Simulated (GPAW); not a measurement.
**1T-ZnBrI monolayer in an electric field**

How does 1T-ZnBrI monolayer screen a perpendicular field?

Main program and level: GPAW 26.7.0; GPAW, PAW setups; layer in a repeated cell with vacuum, relaxation of atoms and in-plane cell, in the first sound run; inputs show where later runs differ.

## 1. The structure

The cell holds 3 atoms: 1 I, 1 Zn and 1 Br. Its edges and angles: a = 3.707 Å, b = 3.707 Å, c = 20.459 Å, α = 90.0°, β = 90.0°, γ = 120.0°. Vacuum lies along c.

## 2. Relaxation

Forces are removed first; all later runs use this geometry.

run.py reads:

```python
import json
import numpy as np
from ase import Atoms
from ase.filters import FrechetCellFilter
from ase.optimize import BFGS
from gpaw import GPAW, PW

slab = Atoms(
    ['I', 'Zn', 'Br'],
    positions=[
        [1.85365, 1.07020, 9.00000],
        [0.00000, 0.00000, 10.42071],
        [-0.00000, 2.14041, 11.45912]],
    cell=[[3.7073, 0.0, 0.0], [-1.85365, 3.21061, 0.0], [0.0, 0.0, 20.4591]],
    pbc=[True, True, True])

slab.calc = GPAW(mode=PW(600), xc='PBE', kpts={'size': (9, 9, 1), 'gamma': True},
                 occupations={'name': 'fermi-dirac', 'width': 0.05}, nbands='160%',
                 convergence={'density': 1e-05}, maxiter=200,
                 symmetry={'tolerance': 1e-3}, txt='slab.txt')
result = {}
# The in-plane cell is free; stress needs a cell that repeats along all three vectors
path = []
opt = BFGS(FrechetCellFilter(slab, mask=[1, 1, 0, 0, 0, 1]), maxstep=0.2)
opt.attach(lambda: path.append((slab.get_potential_energy(), slab.positions.tolist(), slab.get_forces().tolist())))
result['relaxed'] = bool(opt.run(fmax=0.02, steps=45))
result['path'] = path
result['cell'] = slab.cell.tolist()
print('in-plane lattice', slab.cell.cellpar().round(4)[[0, 1, 5]])
energy = slab.get_potential_energy()
fermi = slab.calc.get_fermi_level()
v = slab.calc.get_electrostatic_potential().mean((0, 1)) - fermi
n = slab.calc.get_pseudo_density().mean((0, 1))
L = slab.cell[2, 2]
z = np.arange(len(v)) * L / len(v)
low, high = slab.positions[:, 2].min(), slab.positions[:, 2].max()
below, above = np.interp([low - 6.8, high + 6.8], z, v)
slopes = [np.interp(x, z, np.gradient(v, z)) for x in (low - 6.8, high + 6.8)]
eps = np.array([[slab.calc.get_eigenvalues(k, s) for k in range(len(slab.calc.get_ibz_k_points()))]
                for s in range(slab.calc.get_number_of_spins())]) - fermi
top, bottom = eps[eps < 0].max(), eps[eps > 0].min()
dipole = slab.get_dipole_moment()[2]
print(f'energy {energy:.4f} eV, Fermi level {fermi:.4f} eV, dipole {dipole:.5f} e A')
print(f'potential 6.8 A off the faces, from the Fermi level: lower {below:.4f} eV, upper {above:.4f} eV')
print(f'slope of the potential there: lower {slopes[0]:.5f}, upper {slopes[1]:.5f} eV/A')
print(f'nearest levels on the mesh: {top:.4f} and {bottom:.4f} eV')
print('magnetic moment', round(slab.get_magnetic_moment(), 3))
result.update(energy=energy, fermi=fermi, dipole=dipole, below=below, above=above, slopes=slopes, edges=[top, bottom],
              z=z.tolist(), v=v.tolist(), n=n.tolist(), positions=slab.positions.tolist(),
              forces=slab.get_forces(apply_constraint=False).tolist(), moments=slab.get_magnetic_moments().tolist())
json.dump(result, open('result.json', 'w'))
```

Started as:

```
> OMP_NUM_THREADS=1 OPENBLAS_NUM_THREADS=1 python run.py
```

The program printed:

```text
Step          Energy          fmax
BFGS:    0       -4.419141        4.482639
BFGS:    1       -5.180664        3.203664
BFGS:    2       -6.057098        1.060686
BFGS:    3       -6.165761        0.426517
BFGS:    4       -6.180055        0.170247
BFGS:    5       -6.181302        0.110466
BFGS:    6       -6.182632        0.122956
BFGS:    7       -6.184458        0.107517
BFGS:    8       -6.185617        0.070250
BFGS:    9       -6.186098        0.078827
BFGS:   10       -6.186337        0.065297
BFGS:   11       -6.186598        0.055096
BFGS:   12       -6.186831        0.028873
BFGS:   13       -6.186921        0.009211
in-plane lattice [  3.9646   3.9646 120.    ]
energy -6.1869 eV, Fermi level -2.1472 eV, dipole -0.03739 e A
potential 6.8 A off the faces, from the Fermi level: lower 4.8885 eV, upper 4.9802 eV
slope of the potential there: lower -0.02441, upper -0.02437 eV/A
nearest levels on the mesh: -1.2070 and 1.0572 eV
magnetic moment 0.0
```

It took 9.8 min on 1 thread of Arm Neoverse V1, shared host; peak memory 0.43 GiB.

Numbers from this step:

```yaml
dipole_along_the_normal: -0.03739 e·Å
levels_nearest_the_fermi_level_on_the_mesh: -1.207, 1.057 eV from the Fermi level
```

Table of electrostatic potential energy of an electron (without an applied field's), less the Fermi level, planar mean by z:

| z (Å) | electrostatic potential energy of an electron (without an applied field's), less the Fermi level, planar mean (eV) |
| --- | --- |
| 0.0 | 4.94 |
| 0.5 | 4.92 |
| 1.0 | 4.91 |
| 1.5 | 4.90 |
| 2.0 | 4.89 |
| 2.5 | 4.87 |
| 3.0 | 4.86 |
| 3.5 | 4.85 |
| 4.0 | 4.84 |
| 4.5 | 4.82 |
| 5.0 | 4.81 |
| 5.5 | 4.80 |
| 6.0 | 4.77 |
| 6.5 | 4.69 |
| 7.0 | 4.39 |
| 7.5 | 3.13 |
| 8.0 | -1.96 |
| 8.5 | -14.0 |
| 9.0 | -12.6 |
| 9.5 | -3.13 |
| 10.0 | -4.11 |
| 10.5 | -6.00 |
| 11.0 | -2.82 |
| 11.5 | -8.13 |
| 12.0 | -9.14 |
| 12.5 | 0.565 |
| 13.0 | 4.15 |
| 13.5 | 4.90 |
| 14.0 | 5.05 |
| 14.5 | 5.07 |
| 15.0 | 5.07 |
| 15.5 | 5.06 |
| 16.0 | 5.04 |
| 16.5 | 5.03 |
| 17.0 | 5.02 |
| 17.5 | 5.01 |
| 18.0 | 4.99 |
| 18.5 | 4.98 |
| 19.0 | 4.97 |
| 19.5 | 4.96 |
| 20.0 | 4.95 |

Pseudo valence density, planar mean against z:

| z (Å) | pseudo valence density, planar mean (e/Å³) |
| --- | --- |
| 5.0 | 4.8e-5 |
| 5.5 | 2.1e-4 |
| 6.0 | 9.4e-4 |
| 6.5 | 0.00414 |
| 7.0 | 0.0182 |
| 7.5 | 0.0753 |
| 8.0 | 0.234 |
| 8.5 | 0.196 |
| 9.0 | 0.257 |
| 9.5 | 0.287 |
| 10.0 | 0.558 |
| 10.5 | 0.965 |
| 11.0 | 0.331 |
| 11.5 | 0.329 |
| 12.0 | 0.291 |
| 12.5 | 0.203 |
| 13.0 | 0.0541 |
| 13.5 | 0.0111 |
| 14.0 | 0.00227 |
| 14.5 | 4.7e-4 |
| 15.0 | 1.0e-4 |

The relaxation lowered the energy of the cell by 1.77 eV (energies extrapolated to zero smearing; the optimiser's log prints free energies). The largest force left on a free atom is 0.0092 eV/Å.

## 3. Plane waves, PBE

With the geometry fixed, the planar mean of the potential gives the vacuum level on each side.

This step: GPAW, PAW setups; slab in vacuum (GPAW 26.7.0).

The cell differs from the one that the last finished run ended in (c 20.459 → 21.095 Å).

run.py, as its differences from that of step 2:

```diff
@@ -3,4 +3,2 @@
 from ase import Atoms
-from ase.filters import FrechetCellFilter
-from ase.optimize import BFGS
 from gpaw import GPAW, PW
@@ -10,21 +8,14 @@
     positions=[
-        [1.85365, 1.07020, 9.00000],
-        [0.00000, 0.00000, 10.42071],
-        [-0.00000, 2.14041, 11.45912]],
-    cell=[[3.7073, 0.0, 0.0], [-1.85365, 3.21061, 0.0], [0.0, 0.0, 20.4591]],
-    pbc=[True, True, True])
+        [1.98229, 1.14447, 9.00000],
+        [-0.00000, -0.00000, 10.65770],
+        [-0.00000, 2.28896, 12.09522]],
+    cell=[[3.96459, -0.0, 0.0], [-1.98229, 3.43343, 0.0], [0.0, 0.0, 21.0952]],
+    pbc=[True, True, False])
 
-slab.calc = GPAW(mode=PW(600), xc='PBE', kpts={'size': (9, 9, 1), 'gamma': True},
+slab.calc = GPAW(mode=PW(400), xc='PBE', kpts={'size': (9, 9, 1), 'gamma': True},
                  occupations={'name': 'fermi-dirac', 'width': 0.05}, nbands='160%',
                  convergence={'density': 1e-05}, maxiter=200,
+                 poissonsolver={'dipolelayer': 'xy'},
                  symmetry={'tolerance': 1e-3}, txt='slab.txt')
 result = {}
-# The in-plane cell is free; stress needs a cell that repeats along all three vectors
-path = []
-opt = BFGS(FrechetCellFilter(slab, mask=[1, 1, 0, 0, 0, 1]), maxstep=0.2)
-opt.attach(lambda: path.append((slab.get_potential_energy(), slab.positions.tolist(), slab.get_forces().tolist())))
-result['relaxed'] = bool(opt.run(fmax=0.02, steps=45))
-result['path'] = path
-result['cell'] = slab.cell.tolist()
-print('in-plane lattice', slab.cell.cellpar().round(4)[[0, 1, 5]])
 energy = slab.get_potential_energy()
```

The program printed:

```text
energy -6.1400 eV, Fermi level -2.2402 eV, dipole -0.02829 e A
potential 6.8 A off the faces, from the Fermi level: lower 4.7550 eV, upper 5.1337 eV
slope of the potential there: lower -0.00004, upper 0.00004 eV/A
nearest levels on the mesh: -1.2046 and 1.0594 eV
magnetic moment 0.0
```

Run time: 23 s. Hardware: 1 thread; peak memory 0.22 GiB.

Numbers from this step:

```
dipole along the normal                    : -0.02829 e·Å
levels nearest the Fermi level on the mesh : -1.205, 1.059 eV from the Fermi level
upper work function                        : 5.134 eV
lower work function                        : 4.755 eV
upper ionisation energy                    : 6.338 eV
```

Table of electrostatic potential energy of an electron (without an applied field's), less the Fermi level, planar mean by z:

| z (Å) | electrostatic potential energy of an electron (without an applied field's), less the Fermi level, planar mean (eV) |
| --- | --- |
| 0 | 4.94 |
| 1 | 4.76 |
| 2 | 4.76 |
| 3 | 4.75 |
| 4 | 4.75 |
| 5 | 4.75 |
| 6 | 4.75 |
| 7 | 4.60 |
| 8 | 1.73 |
| 9 | -16.4 |
| 10 | -2.41 |
| 11 | -4.42 |
| 12 | -10.9 |
| 13 | 2.72 |
| 14 | 5.03 |
| 15 | 5.13 |
| 16 | 5.13 |
| 17 | 5.13 |
| 18 | 5.13 |
| 19 | 5.13 |
| 20 | 5.13 |

Table of pseudo valence density, planar mean by z:

| z (Å) | pseudo valence density, planar mean (e/Å³) |
| --- | --- |
| 5.5 | 9.3e-5 |
| 6.0 | 4.0e-4 |
| 6.5 | 0.00179 |
| 7.0 | 0.00803 |
| 7.5 | 0.0341 |
| 8.0 | 0.130 |
| 8.5 | 0.268 |
| 9.0 | 0.150 |
| 9.5 | 0.318 |
| 10.0 | 0.298 |
| 10.5 | 0.936 |
| 11.0 | 0.610 |
| 11.5 | 0.324 |
| 12.0 | 0.297 |
| 12.5 | 0.290 |
| 13.0 | 0.127 |
| 13.5 | 0.0288 |
| 14.0 | 0.00562 |
| 14.5 | 0.00121 |
| 15.0 | 2.6e-4 |
| 15.5 | 5.2e-5 |

The layer is gapped, so the Fermi level lies somewhere inside the gap, set by smearing and numerics, and these work functions are no property of the material; the band edges below the vacuum level are. The potential is flat to 4.5e-5 eV/Å where it is read, so the vacuum is wide enough.

## 4. Field on

A uniform field along the normal polarises the slab; the atoms stay fixed, so this is the electronic response alone.

run.py, as its differences from that of step 3:

```diff
@@ -4,2 +4,3 @@
 from gpaw import GPAW, PW
+from gpaw.external import ConstantElectricField
 
@@ -18,2 +19,3 @@
                  poissonsolver={'dipolelayer': 'xy'},
+                 external=ConstantElectricField(-0.2, [0, 0, 1]),
                  symmetry={'tolerance': 1e-3}, txt='slab.txt')
```

The program printed:

```text
energy -6.1531 eV, Fermi level -2.2536 eV, dipole -0.10288 e A
potential 6.8 A off the faces, from the Fermi level: lower 4.2675 eV, upper 5.6351 eV
slope of the potential there: lower -0.00002, upper 0.00003 eV/A
nearest levels on the mesh: -1.1362 and 1.0961 eV
magnetic moment 0.0
```

The job ended after 63 s (1 thread; peak memory 0.32 GiB).

Numbers from this step:

```yaml
dipole_along_the_normal: -0.1029 e·Å
levels_nearest_the_fermi_level_on_the_mesh: -1.136, 1.096 eV from the Fermi level
potential_below_the_slab_the_applied_field_s_own_ramp_left_out: 4.268 eV from the Fermi level
potential_above_the_slab_the_applied_field_s_own_ramp_left_out: 5.635 eV from the Fermi level
```

Electrostatic potential energy of an electron (without an applied field's), less the Fermi level, planar mean against z:

z (Å), electrostatic potential energy of an electron (without an applied field's), less the Fermi level, planar mean (eV) and a bar from the least value:
```
        0        5.0 #############################
        1        4.3 ############################
        2        4.3 ############################
        3        4.3 ############################
        4        4.3 ############################
        5        4.3 ############################
        6        4.3 ############################
        7        4.1 ############################
        8        1.3 ########################
        9      -16.7 
       10       -2.5 ###################
       11       -4.3 #################
       12      -10.6 ########
       13        3.2 ###########################
       14        5.5 ##############################
       15        5.6 ##############################
       16        5.6 ##############################
       17        5.6 ##############################
       18        5.6 ##############################
       19        5.6 ##############################
       20        5.6 ##############################
```

Force by atom:

| atom | x (eV/Å) | y (eV/Å) | z (eV/Å) | size |
| --- | --- | --- | --- | --- |
| I1 | 0.0000 | 0.0000 | 0.0222 | 0.0222 |
| Zn2 | 0.0000 | 0.0000 | -0.0716 | 0.0716 |
| Br3 | 0.0000 | 0.0000 | 0.0490 | 0.0490 |

The dipole is now -0.103 e Å, against -0.028 in the run without a field.

## 5. In a field

run.py, as its differences from that of step 4:

```diff
@@ -19,3 +19,3 @@
                  poissonsolver={'dipolelayer': 'xy'},
-                 external=ConstantElectricField(-0.2, [0, 0, 1]),
+                 external=ConstantElectricField(-0.1, [0, 0, 1]),
                  symmetry={'tolerance': 1e-3}, txt='slab.txt')
```

The program printed:

```text
energy -6.1447 eV, Fermi level -2.2279 eV, dipole -0.06569 e A
potential 6.8 A off the faces, from the Fermi level: lower 4.4921 eV, upper 5.3653 eV
slope of the potential there: lower -0.00002, upper 0.00003 eV/A
nearest levels on the mesh: -1.1889 and 1.0594 eV
magnetic moment 0.0
```

Wall time 63 s (1 thread); peak memory 0.32 GiB.

Numbers from this step:

* dipole along the normal: -0.06569 e·Å
* levels nearest the Fermi level on the mesh: -1.189, 1.059 eV from the Fermi level
* potential below the slab, the applied field's own ramp left out: 4.492 eV from the Fermi level
* potential above the slab, the applied field's own ramp left out: 5.365 eV from the Fermi level

Table of electrostatic potential energy of an electron (without an applied field's), less the Fermi level, planar mean by z:

| z (Å) | electrostatic potential energy of an electron (without an applied field's), less the Fermi level, planar mean (eV) |
| --- | --- |
| 0.0 | 4.93 |
| 0.5 | 4.49 |
| 1.0 | 4.49 |
| 1.5 | 4.49 |
| 2.0 | 4.49 |
| 2.5 | 4.49 |
| 3.0 | 4.49 |
| 3.5 | 4.49 |
| 4.0 | 4.49 |
| 4.5 | 4.49 |
| 5.0 | 4.49 |
| 5.5 | 4.49 |
| 6.0 | 4.48 |
| 6.5 | 4.46 |
| 7.0 | 4.34 |
| 7.5 | 3.81 |
| 8.0 | 1.51 |
| 8.5 | -6.69 |
| 9.0 | -16.6 |
| 9.5 | -7.72 |
| 10.0 | -2.45 |
| 10.5 | -5.81 |
| 11.0 | -4.38 |
| 11.5 | -3.70 |
| 12.0 | -10.7 |
| 12.5 | -4.54 |
| 13.0 | 2.92 |
| 13.5 | 4.85 |
| 14.0 | 5.26 |
| 14.5 | 5.34 |
| 15.0 | 5.36 |
| 15.5 | 5.36 |
| 16.0 | 5.36 |
| 16.5 | 5.37 |
| 17.0 | 5.37 |
| 17.5 | 5.37 |
| 18.0 | 5.37 |
| 18.5 | 5.37 |
| 19.0 | 5.37 |
| 19.5 | 5.37 |
| 20.0 | 5.37 |
| 20.5 | 5.37 |

The dipole is now -0.0657 e Å, against -0.028 in the run without a field.

## 6. Field on

run.py, as its differences from that of step 5:

```diff
@@ -19,3 +19,3 @@
                  poissonsolver={'dipolelayer': 'xy'},
-                 external=ConstantElectricField(-0.1, [0, 0, 1]),
+                 external=ConstantElectricField(-0.05, [0, 0, 1]),
                  symmetry={'tolerance': 1e-3}, txt='slab.txt')
```

The program printed:

```text
energy -6.1419 eV, Fermi level -2.2156 eV, dipole -0.04709 e A
potential 6.8 A off the faces, from the Fermi level: lower 4.6049 eV, upper 5.2309 eV
slope of the potential there: lower -0.00002, upper 0.00003 eV/A
nearest levels on the mesh: -1.2151 and 1.0411 eV
magnetic moment 0.0
```

Run time: 63 s. Hardware: 1 thread; peak memory 0.32 GiB.

## 7. Field on

run.py, as its differences from that of step 6:

```diff
@@ -19,3 +19,3 @@
                  poissonsolver={'dipolelayer': 'xy'},
-                 external=ConstantElectricField(-0.05, [0, 0, 1]),
+                 external=ConstantElectricField(0.05, [0, 0, 1]),
                  symmetry={'tolerance': 1e-3}, txt='slab.txt')
```

The program printed:

```text
energy -6.1390 eV, Fermi level -2.2419 eV, dipole -0.00989 e A
potential 6.8 A off the faces, from the Fermi level: lower 4.8821 eV, upper 5.0135 eV
slope of the potential there: lower -0.00002, upper 0.00003 eV/A
nearest levels on the mesh: -1.2171 and 1.0548 eV
magnetic moment 0.0
```

Run time: 64 s. Hardware: 1 thread; peak memory 0.32 GiB.

Table of electrostatic potential energy of an electron (without an applied field's), less the Fermi level, planar mean by z:

z (Å), electrostatic potential energy of an electron (without an applied field's), less the Fermi level, planar mean (eV) and a bar from the least value:
```
        0        4.9 ##############################
        1        4.9 ##############################
        2        4.9 ##############################
        3        4.9 ##############################
        4        4.9 ##############################
        5        4.9 ##############################
        6        4.9 ##############################
        7        4.7 ##############################
        8        1.8 ##########################
        9      -16.4 
       10       -2.4 ####################
       11       -4.4 #################
       12      -10.9 ########
       13        2.6 ###########################
       14        4.9 ##############################
       15        5.0 ##############################
       16        5.0 ##############################
       17        5.0 ##############################
       18        5.0 ##############################
       19        5.0 ##############################
       20        5.0 ##############################
```

## 8. Field on

run.py, as its differences from that of step 7:

```diff
@@ -19,3 +19,3 @@
                  poissonsolver={'dipolelayer': 'xy'},
-                 external=ConstantElectricField(0.05, [0, 0, 1]),
+                 external=ConstantElectricField(0.1, [0, 0, 1]),
                  symmetry={'tolerance': 1e-3}, txt='slab.txt')
```

The program printed:

```text
energy -6.1390 eV, Fermi level -2.2306 eV, dipole 0.00872 e A
potential 6.8 A off the faces, from the Fermi level: lower 4.9964 eV, upper 4.8805 eV
slope of the potential there: lower -0.00002, upper 0.00003 eV/A
nearest levels on the mesh: -1.2428 and 1.0368 eV
magnetic moment 0.0
```

Wall time 63 s (1 thread); peak memory 0.32 GiB.

Electrostatic potential energy of an electron (without an applied field's), less the Fermi level, planar mean against z:

| z (Å) | electrostatic potential energy of an electron (without an applied field's), less the Fermi level, planar mean (eV) |
| --- | --- |
| 0.0 | 4.94 |
| 0.5 | 5.00 |
| 1.0 | 5.00 |
| 1.5 | 5.00 |
| 2.0 | 5.00 |
| 2.5 | 5.00 |
| 3.0 | 5.00 |
| 3.5 | 5.00 |
| 4.0 | 5.00 |
| 4.5 | 5.00 |
| 5.0 | 5.00 |
| 5.5 | 4.99 |
| 6.0 | 4.99 |
| 6.5 | 4.96 |
| 7.0 | 4.83 |
| 7.5 | 4.28 |
| 8.0 | 1.93 |
| 8.5 | -6.34 |
| 9.0 | -16.3 |
| 9.5 | -7.55 |
| 10.0 | -2.39 |
| 10.5 | -5.83 |
| 11.0 | -4.48 |
| 11.5 | -3.88 |
| 12.0 | -11.0 |
| 12.5 | -4.90 |
| 13.0 | 2.50 |
| 13.5 | 4.39 |
| 14.0 | 4.78 |
| 14.5 | 4.86 |
| 15.0 | 4.88 |
| 15.5 | 4.88 |
| 16.0 | 4.88 |
| 16.5 | 4.88 |
| 17.0 | 4.88 |
| 17.5 | 4.88 |
| 18.0 | 4.88 |
| 18.5 | 4.88 |
| 19.0 | 4.88 |
| 19.5 | 4.88 |
| 20.0 | 4.88 |
| 20.5 | 4.88 |

The dipole is now 0.00872 e Å, against -0.028 in the run without a field.

## 9. Field on

run.py, as its differences from that of step 8:

```diff
@@ -19,3 +19,3 @@
                  poissonsolver={'dipolelayer': 'xy'},
-                 external=ConstantElectricField(0.1, [0, 0, 1]),
+                 external=ConstantElectricField(0.2, [0, 0, 1]),
                  symmetry={'tolerance': 1e-3}, txt='slab.txt')
```

The program printed:

```text
energy -6.1417 eV, Fermi level -2.2585 eV, dipole 0.04597 e A
potential 6.8 A off the faces, from the Fermi level: lower 5.2760 eV, upper 4.6649 eV
slope of the potential there: lower -0.00002, upper 0.00003 eV/A
nearest levels on the mesh: -1.2445 and 1.0505 eV
magnetic moment 0.0
```

Run time: 63 s. Hardware: 1 thread; peak memory 0.32 GiB.

[end of part 1 of 2]

[Logs are printed without paths, hosts, clocks, repeated set-up lines and the standing remarks that a program may print on its own settings, such as how far it seeks lower states.]

[Hosts, paths, dates, database ids (printed as entryN), source tags and the programs' standing remarks are cut or masked in the printed files.]
